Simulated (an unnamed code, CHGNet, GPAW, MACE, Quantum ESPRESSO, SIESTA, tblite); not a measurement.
# RbB5H5 (P2_1/c) (88 atoms) in SIESTA, part 2 of 2

Aim: run RbB5H5 (P2_1/c) (88 atoms) in SIESTA and see how near its forces come to a plane-wave reference.

Program: SIESTA 5.4.2; the method stands at each step. Banners, paths, timers and routine set-up lines are dropped from the logs unmarked, and long logs keep their key lines alone; longer cuts are marked. The potentials were converted by us to PSML.

So far. Step 3 (PBE, DZP, shift 0.01 Ry, mesh 100 Ry): Against the first run (15 %), the force difference from the reference is 15 %: the change moves forces by 6.3 meV/Å r.m.s., so most of the difference comes from elsewhere.

## 5. PBE, DZ, shift 0.01 Ry, mesh 300 Ry

Method: Kohn-Sham DFT, PBE, PseudoDojo 0.4.1 norm-conserving pseudopotentials (converted to PSML), numerical atomic orbitals (DZ), diagonalisation.

The input, input.fdf:

```
SystemLabel cell
NumberOfAtoms 88
NumberOfSpecies 3
%block ChemicalSpeciesLabel
  1 37 Rb
  2 5 B
  3 1 H
%endblock ChemicalSpeciesLabel
LatticeConstant 1.0 Ang
%block LatticeVectors
  7.04230 0.00000 0.00000
  0.00000 11.36880 0.00000
  -6.08516 0.00000 13.16563
%endblock LatticeVectors
PAO.BasisSize DZ
PAO.EnergyShift 0.01 Ry
XC.Functional GGA
XC.Authors PBE
MeshCutoff 300 Ry
%block kgrid_Monkhorst_Pack
  1 0 0 0.0
  0 1 0 0.0
  0 0 1 0.0
%endblock kgrid_Monkhorst_Pack
SolutionMethod diagon
OccupationFunction FD
ElectronicTemperature 580 K
SCF.Mixer.Method Pulay
SCF.Mixer.Weight 0.05
SCF.Mixer.History 8
SCF.Mix Hamiltonian
MaxSCFIterations 300
SCF.DM.Tolerance 1e-04
SCF.H.Tolerance 1.0e-3 eV
WriteForces T
Write.HirshfeldPop T
Write.VoronoiPop T
Write.DM F
Write.H F
XML.Write F
AtomicCoordinatesFormat Fractional
%block AtomicCoordinatesAndAtomicSpecies
[... 88 atom lines left out: the same atoms as in the first run ...]
%endblock AtomicCoordinatesAndAtomicSpecies
```

Command:

```bash
$ OMP_NUM_THREADS=1 siesta < input.fdf > output.txt
```

The log of the run:

```text
Version         : 5.4.2
reinit: System Name:
reinit: System Label: cell
initatom: Reading input for the pseudopotentials and atomic orbitals ----------
Species number:   1 Atomic number:   37 Label: Rb
Species number:   2 Atomic number:    5 Label: B
Species number:   3 Atomic number:    1 Label: H
Ground state valence configuration (from tables):   5s01  5p00  4d00  4f00
Ground state valence configuration (from tables):   2s02  2p01  3d00  4f00
Ground state valence configuration (from tables):   1s01  2p00  3d00  4f00
---- Processing specs for species: Rb
GGA--PBE XC_GGA_X_PBE--XC_GGA_C_PBE pb
Semicore shell(s) with  8 electrons included in the valence for Rb
---- Processing specs for species: B
GGA--PBE XC_GGA_X_PBE--XC_GGA_C_PBE pb
---- Processing specs for species: H
[... lines left out ...]
Total number of electrons:   232.000000
[... lines left out ...]
stepf: Fermi-Dirac step function
        iscf     Eharris(eV)        E_KS(eV)     FreeEng(eV)     dDmax    Ef(eV) dHmax(eV)
[... lines left out ...]
SCF Convergence by DM+H criterion
[... lines left out ...]
SCF cycle converged after 14 iterations
[... lines left out ...]
   Max   14.076783
[... lines left out ...]
   Max   14.076783    constrained
Stress tensor Voigt[x,y,z,yz,xz,xy] (kbar):      -68.32      -48.90      -49.30       -3.11       34.73        3.14
[... lines left out ...]
siesta: Etot    =     -9706.845376
siesta: FreeEng =     -9706.845376
siesta: Final energy (eV):
siesta:  Band Struct. =   -3173.894110
siesta:       Kinetic =    4394.810673
siesta:       Hartree =    3039.132419
siesta:         Exch. =   -2970.553093
siesta:         Corr. =    -290.475844
siesta:   Exch.-corr. =   -3261.028936
siesta:  Ion-electron =  -10428.396845
siesta:       Ion-ion =   -3451.362687
siesta:         Total =   -9706.845376
siesta:         Fermi =      -4.423470
siesta: Stress tensor (static) (eV/Ang**3):
siesta:    -0.042641    0.001957    0.021678
siesta:     0.001957   -0.030524   -0.001941
siesta:     0.021679   -0.001941   -0.030772
siesta: Cell volume =       1054.073255 Ang**3
siesta: Pressure (static):
siesta:                Solid            Molecule  Units
siesta:           0.00037734          0.00060211  Ry/Bohr**3
siesta:           0.03464547          0.05528313  eV/Ang**3
siesta:          55.50816348         88.57333261  kBar
    Orbital volume contribution        =          33.515286 eV
    (Free)E + p_basis*V_orbitals       =       -9673.330089 eV
    (Free)Eharris+ p_basis*V_orbitals  =       -9673.330090 eV
Hirshfeld Atomic Populations:
Atom #   charge [q] valence [e]  Species
     1     0.521551    8.478449  Rb
     2     0.511885    8.488115  Rb
     3     0.523126    8.476874  Rb
[...]
9    -0.026300    3.026300  B
    10    -0.026437    3.026437  B
    11    -0.014990    3.014990  B
[...]
49    -0.087449    1.087449  H
    50    -0.091657    1.091657  H
    51    -0.094304    1.094304  H
[...]
--------------------
 Total     0.000000
Voronoi Atomic Populations:
Atom #   charge [q] valence [e]  Species
[...]
7     0.264819    8.735181  Rb
     8     0.260289    8.739711  Rb
[...]
47     0.015263    2.984737  B
    48    -0.013913    3.013913  B
[...]
87    -0.077931    1.077931  H
    88    -0.065009    1.065009  H
--------------------
 Total     0.000000
```

Against the reference:

```
r.m.s. force component                           : 2.317 eV/Å
r.m.s. difference of force components            : 349.5 meV/Å
longest difference of force vectors              : 1972 meV/Å
force difference over r.m.s. force               : 17.16 %
slope of forces against the reference's          : 1.132
correlation of force components                  : 0.9954
gap (highest filled to lowest empty level) : 3.521 eV
gap difference                                   : 0.3467 eV
pressure                                         : 5.551 GPa
pressure difference                              : 3.264 GPa
```

This is a coarse setting, run to see what it loses.

Against the first run (15 %), the force difference from the reference is 17 %, with 448 basis functions against 792: the smaller basis costs accuracy.

## 6. PBE, SZ, shift 0.01 Ry, mesh 300 Ry

Method: Kohn-Sham DFT, PBE, PseudoDojo 0.4.1 norm-conserving pseudopotentials (converted to PSML), numerical atomic orbitals (SZ), diagonalisation.

Edit input.fdf of step 5 so:

```diff
@@ -14,3 +14,3 @@
 %endblock LatticeVectors
-PAO.BasisSize DZ
+PAO.BasisSize SZ
 PAO.EnergyShift 0.01 Ry
```

The log of the run:

```text
Version         : 5.4.2
reinit: System Name:
reinit: System Label: cell
initatom: Reading input for the pseudopotentials and atomic orbitals ----------
Species number:   1 Atomic number:   37 Label: Rb
Species number:   2 Atomic number:    5 Label: B
Species number:   3 Atomic number:    1 Label: H
Ground state valence configuration (from tables):   5s01  5p00  4d00  4f00
Ground state valence configuration (from tables):   2s02  2p01  3d00  4f00
Ground state valence configuration (from tables):   1s01  2p00  3d00  4f00
---- Processing specs for species: Rb
[... lines left out ...]
        iscf     Eharris(eV)        E_KS(eV)     FreeEng(eV)     dDmax    Ef(eV) dHmax(eV)
[... lines left out ...]
SCF Convergence by DM+H criterion
[... lines left out ...]
SCF cycle converged after 12 iterations
[... lines left out ...]
   Max   15.056959
[... lines left out ...]
   Max   15.056959    constrained
Stress tensor Voigt[x,y,z,yz,xz,xy] (kbar):     -160.64     -149.42     -152.55       -2.88       45.71        2.67
[... lines left out ...]
siesta: FreeEng =     -9653.271028
[... lines left out ...]
siesta:         Fermi =      -5.943999
[... lines left out ...]
siesta:     0.001667   -0.093263   -0.001795
siesta:     0.028533   -0.001795   -0.095213
siesta: Cell volume =       1054.073255 Ang**3
siesta: Pressure (static):
siesta:                Solid            Molecule  Units
siesta:           0.00104826          0.00115452  Ry/Bohr**3
siesta:           0.09624706          0.10600285  eV/Ang**3
siesta:         154.20478547        169.83528874  kBar
    Orbital volume contribution        =          24.706145 eV
    (Free)E + p_basis*V_orbitals       =       -9628.564883 eV
    (Free)Eharris+ p_basis*V_orbitals  =       -9628.564884 eV
Hirshfeld Atomic Populations:
Atom #   charge [q] valence [e]  Species
     1     0.329511    8.670489  Rb
     2     0.324348    8.675652  Rb
     3     0.339384    8.660616  Rb
[...]
9    -0.018166    3.018166  B
    10    -0.019087    3.019087  B
    11    -0.005016    3.005016  B
[...]
49    -0.055879    1.055879  H
    50    -0.059312    1.059312  H
    51    -0.060182    1.060182  H
[...]
--------------------
 Total     0.000002
Voronoi Atomic Populations:
Atom #   charge [q] valence [e]  Species
[...]
7     0.212293    8.787707  Rb
     8     0.207983    8.792017  Rb
[...]
47     0.054599    2.945401  B
    48     0.027325    2.972675  B
[...]
87    -0.090643    1.090643  H
    88    -0.068660    1.068660  H
--------------------
 Total     0.000002
```

Compared with the plane-wave run:

```
r.m.s. force component                           : 2.635 eV/Å
r.m.s. difference of force components            : 1065 meV/Å
longest difference of force vectors              : 4067 meV/Å
force difference over r.m.s. force               : 52.28 %
slope of forces against the reference's          : 1.2
correlation of force components                  : 0.9277
gap (highest filled to lowest empty level) : 3.441 eV
gap difference                                   : 0.2667 eV
pressure                                         : 15.42 GPa
pressure difference                              : 13.13 GPa
```

This is a coarse setting, run to see what it loses.

Against the first run (15 %), the force difference from the reference is 52 %, with 240 basis functions against 792: the smaller basis costs accuracy.

## 7. Side by side

Differences are against the plane-wave reference, forces as r.m.s. over components; share is that over the reference's r.m.s. force, slope the least-squares factor from reference forces to these. Total energies of different programs have different zeros and aren't compared.

| run | Δ force, r.m.s. (meV/Å) | share (%) | slope | Δ pressure (GPa) | Δ gap (eV) | cores |
| --- | --- | --- | --- | --- | --- | --- |
| reference | - | - | - | - | - | 4 |
| SIESTA PBE, DZP, shift 0.01 Ry, mesh 300 Ry | 312 | 15.3 | 1.097 | 3.43 | 0.0631 | 2 |
| SIESTA PBE, DZP, shift 0.01 Ry, mesh 100 Ry (coarse) | 312 | 15.3 | 1.097 | 3.43 | 0.0631 | 1 |
| SIESTA PBE, SZP, shift 0.01 Ry, mesh 300 Ry (coarse) | 644 | 31.6 | 1.165 | 5.56 | 0.0885 | 1 |
| SIESTA PBE, DZ, shift 0.01 Ry, mesh 300 Ry (coarse) | 349 | 17.2 | 1.132 | 3.26 | 0.347 | 1 |
| SIESTA PBE, SZ, shift 0.01 Ry, mesh 300 Ry (coarse) | 1065 | 52.3 | 1.200 | 13.1 | 0.267 | 1 |

Rows marked coarse were listed beforehand as settings not expected to be converged; some can still land near the reference.

Within one program, basis, potentials and functional, energies share a zero. Each run against its twin at the usual cutoff or grid and solver:

| run | twin | Δ energy (meV/atom) | Δ force, r.m.s. (meV/Å) |
| --- | --- | --- | --- |
| SIESTA PBE, DZP, shift 0.01 Ry, mesh 100 Ry | DZP, shift 0.01 Ry, mesh 300 Ry | 0.0459 | 6.32 |

## 8. Outcome

```yaml
nearest_in_forces: a tie at 15 % of 2 runs: SIESTA PBE, DZP, shift 0.01 Ry, mesh 300 Ry; SIESTA PBE, DZP, shift 0.01 Ry, mesh 100 Ry (coarse)
```

In words: The PBE run in local orbitals, coarse settings apart, differs by 15 % (SIESTA PBE, DZP, shift 0.01 Ry, mesh 300 Ry); basis, grid and potentials can all enter. Runs with settings chosen to be coarse differ by 15 % (SIESTA PBE, DZP, shift 0.01 Ry, mesh 100 Ry) to 52 % (SIESTA PBE, SZ, shift 0.01 Ry, mesh 300 Ry), their programs' other errors included. SIESTA PBE, SZP, shift 0.01 Ry, mesh 300 Ry stiffens the forces by a factor of 1.17 while following their directions (correlation 0.974); the slopes of the 5 SIESTA runs lie between 1.10 and 1.20. At the same functional, gaps differ from the reference's 3.17 eV by between +0.06 and +0.35 eV. These are spacings on the run's k-points, which needn't hold the band edges. In pressure, SIESTA PBE, SZ, shift 0.01 Ry, mesh 300 Ry misses by +13.1 GPa, at the same functional. The published positions, changed by the recipe (random displacements or longer bonds to H), lie far from the minimum at this level of theory. The reference's pressure of 2.3 GPa belongs to a cell and atoms that aren't relaxed at this level. The electronic-structure runs sample only Γ, in a cell whose shortest periodic width is 6 Å.

[Also dropped from logs without a mark: logging warnings of Python, and SIESTA's first energy breakdown and zero terms.]

[Logs are printed without paths, hosts, clocks, repeated set-up lines and the standing remarks that a program may print on its own settings, such as how far it seeks lower states.]

[Hosts, paths, dates, database ids (printed as entryN), source tags and the programs' standing remarks are cut or masked in the printed files.]

[This study's Quantum ESPRESSO runs used version 7.5.]
